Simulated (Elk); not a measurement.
## A self-consistent single point of LaP₂Ru₂ (P1, 5 atoms in the cell) with Elk

Method: PBEsol, all-electron FP-LAPW, Elk's shipped species files, default APW+lo basis in Elk.

The input file:

```
tasks
  0

xctype
  22

rgkmax
  7.0

rmtscf
  0.83

stype
  3

swidth
  0.00183747

scale
  11.66200081

avec
   -0.3261430159    0.3261430159    0.8872775588
    0.3261430159   -0.3261430159    0.8872775588
    0.3261430159    0.3261430159   -0.8872775588

sppath
  './'

atoms
  3   : nspecies
  'La.in'   : spfname
  1   : natoms; atposl, bfcmt below
  -0.0067940000  0.0044510000  0.0180030000    0.0 0.0 0.0
  'P.in'   : spfname
  2   : natoms; atposl, bfcmt below
  0.6484000000  0.6485990000  -0.0080580000    0.0 0.0 0.0
  0.3591310000  0.3566970000  0.0017760000    0.0 0.0 0.0
  'Ru.in'   : spfname
  2   : natoms; atposl, bfcmt below
  0.7453110000  0.2434490000  0.4951580000    0.0 0.0 0.0
  0.2539530000  0.7468030000  0.4931210000    0.0 0.0 0.0

ngridk
  4 4 6
```

Output, abridged:

```
│ Elk code version 10.2.4 │

All units are atomic (Hartree, Bohr, etc.)

│ Ground-state run starting from atomic densities │

Lattice vectors :
  -3.803480116       3.803480116       10.34743161
   3.803480116      -3.803480116       10.34743161
   3.803480116       3.803480116      -10.34743161

Unit cell volume      :    598.7628629
Brillouin zone volume :   0.4142712062

Muffin-tin inner radius fraction :   0.1000000000E-01

Nuclei treated as point charges

Species :    1 (La)
 parameters loaded from : La.in
 name : lanthanum
 nuclear charge    :   -57.00000000
 electronic charge :    57.00000000
 atomic mass :    253209.2364
 muffin-tin radius :    2.324000000
 number of radial points in muffin-tin :    697
 atomic positions (lattice), magnetic fields (Cartesian) :
   1 :   0.00000000  0.00000000  0.00000000    0.00000000  0.00000000  0.00000000

Species :    2 (P)
 parameters loaded from : P.in
 name : phosphorus
 nuclear charge    :   -15.00000000
 electronic charge :    15.00000000
 atomic mass :    56461.71226
 muffin-tin radius :    1.826000000
 number of radial points in muffin-tin :    397
 atomic positions (lattice), magnetic fields (Cartesian) :
   1 :   0.65519400  0.64414800  0.97393900    0.00000000  0.00000000  0.00000000
   2 :   0.36592500  0.35224600  0.98377300    0.00000000  0.00000000  0.00000000

Species :    3 (Ru)
 parameters loaded from : Ru.in
 name : ruthenium
 nuclear charge    :   -44.00000000
 electronic charge :    44.00000000
 atomic mass :    184239.3392
 muffin-tin radius :    2.158000000
 number of radial points in muffin-tin :    597
 atomic positions (lattice), magnetic fields (Cartesian) :
   1 :   0.75210500  0.23899800  0.47715500    0.00000000  0.00000000  0.00000000
   2 :   0.26074700  0.74235200  0.47511800    0.00000000  0.00000000  0.00000000

Total number of atoms per unit cell :    5

Spin treatment :
 spin-unpolarised

   [... lines left out ...]
Maximum |G| for potential and density :    12.00000000
 potential will be trimmed for |G| > 2 gkmax
Constant for pseudocharge density :    7
Radial integration step length :    4

G-vector grid sizes :     45    45    45
Number of G-vectors :    17483

Maximum angular momentum used for
 APW functions                      :    8
 outer part of muffin-tin           :    6
 inner part of muffin-tin           :    1

Total nuclear charge    :   -175.0000000
Total core charge       :    122.0000000
Total valence charge    :    53.00000000
Total excess charge     :    0.000000000
Total electronic charge :    175.0000000

Effective Wigner radius, rₛ :   0.9347799731

Number of empty states         :   20
Total number of valence states :   47
Total number of core states    :  122

Total number of local-orbitals :   59

Exchange-correlation functional :     22     0     0
 PBEsol, Phys. Rev. Lett. 100, 136406 (2008)
 gradient requirement :    1
 generalised gradient approximation (GGA)

Smearing type :    3
 Fermi-Dirac
Smearing width :   0.1837470000E-02
Effective electronic temperature (K) :    580.2271348

Mixing type :    3
 Broyden mixing, J. Phys. A: Math. Gen. 17, L317 (1984)

Kohn-Sham potential initialised from atomic data
│ Self-consistent loop started │
│ Loop number : 1 │
 total energy                :     -18226.9077450
│ Loop number : 2 │
 total energy                :     -18228.0467330
RMS change in Kohn-Sham potential (target) :   0.3448498236     (  0.1000000000E-05)
Absolute change in total energy (target)   :    1.138988045     (  0.1000000000E-03)
│ Loop number : 3 │
 total energy                :     -18227.5460771
RMS change in Kohn-Sham potential (target) :   0.3436543461     (  0.1000000000E-05)
Absolute change in total energy (target)   :   0.2159089184     (  0.1000000000E-03)
│ Loop number : 4 │
 total energy                :     -18230.2805077
RMS change in Kohn-Sham potential (target) :   0.2915933558     (  0.1000000000E-05)
Absolute change in total energy (target)   :    2.680453358     (  0.1000000000E-03)
│ Loop number : 5 │
 total energy                :     -18233.9214910
RMS change in Kohn-Sham potential (target) :   0.1675791377     (  0.1000000000E-05)
Absolute change in total energy (target)   :    4.311096652     (  0.1000000000E-03)
   [... lines left out ...]
Absolute change in total energy (target)   :   0.9658054369E-03 (  0.1000000000E-03)
│ Loop number : 14 │
 total energy                :     -18236.9309333
RMS change in Kohn-Sham potential (target) :   0.2144051565E-04 (  0.1000000000E-05)
Absolute change in total energy (target)   :   0.1205668581E-02 (  0.1000000000E-03)
│ Loop number : 15 │
 total energy                :     -18236.9324480
RMS change in Kohn-Sham potential (target) :   0.9130400786E-05 (  0.1000000000E-05)
Absolute change in total energy (target)   :   0.1816107568E-02 (  0.1000000000E-03)
│ Loop number : 16 │
 total energy                :     -18236.9315132
RMS change in Kohn-Sham potential (target) :   0.3437897859E-05 (  0.1000000000E-05)
Absolute change in total energy (target)   :   0.4807913792E-03 (  0.1000000000E-03)
│ Loop number : 17 │
 total energy                :     -18236.9316411
RMS change in Kohn-Sham potential (target) :   0.9272409282E-06 (  0.1000000000E-05)
Absolute change in total energy (target)   :   0.7772388926E-05 (  0.1000000000E-03)
Convergence targets achieved

│ Loop number : 18 │

Energies :
 Fermi                       :     0.439693247745
 sum of eigenvalues          :     -11001.5634220
 electron kinetic            :      19198.7904407
 core electron kinetic       :      18864.9123385
 Coulomb                     :     -36926.2133800
 Coulomb potential           :     -29531.1608503
 nuclear-nuclear             :     -1683.70745993
 electron-nuclear            :     -40953.8509899
 Hartree                     :      5711.34506979
 Madelung                    :     -22160.6329549
 xc potential                :     -669.193012436
 exchange                    :     -499.344849559
 correlation                 :     -10.1629121688
 electron entropic           :    -0.897668114535E-03
 total energy                :     -18236.9315987

Density of states at Fermi energy :    83.47555864
 (states/Hartree/unit cell)

Estimated indirect band gap :   0.5036173109E-03
 from k-point     63 to k-point     93
Estimated direct band gap   :   0.1655046970E-01
 at k-point     40

Charges :
 core                        :    122.0000000
 valence                     :    53.00000000
 interstitial                :    13.85259716
 muffin-tins (core leakage)
  species :    1 (La)
   atom    1                 :    53.29706930     (  0.2825400977E-02)
  species :    2 (P)
   atom    1                 :    12.27145429     (  0.2793747014E-02)
   atom    2                 :    12.24944884     (  0.2784695076E-02)
  species :    3 (Ru)
   atom    1                 :    41.66468036     (  0.1779996683E-05)
   atom    2                 :    41.66475004     (  0.1779864810E-05)
 total in muffin-tins        :    161.1474028
 total calculated charge     :    174.9963857
 total charge                :    175.0000000
 error                       :   0.3614311807E-02

│ Self-consistent loop stopped │
```

The run converged in 18 iterations. The count includes the last loop, which Elk runs after its targets are met.

The starting cell comes from a database of computed structures (which also holds hypothetical and non-ambient phases and stackings), without a prior relaxation at this level. Its atoms were displaced at random from the sites of space group no. 139. Spin polarisation is off. Values depend on the basis (sphere radii, cutoffs, local orbitals), which need not be converged. The log's line on a gap gives a spacing of levels on this mesh, which the program prints for metals too.

Cost on one core of a shared machine: roughly 3 min.
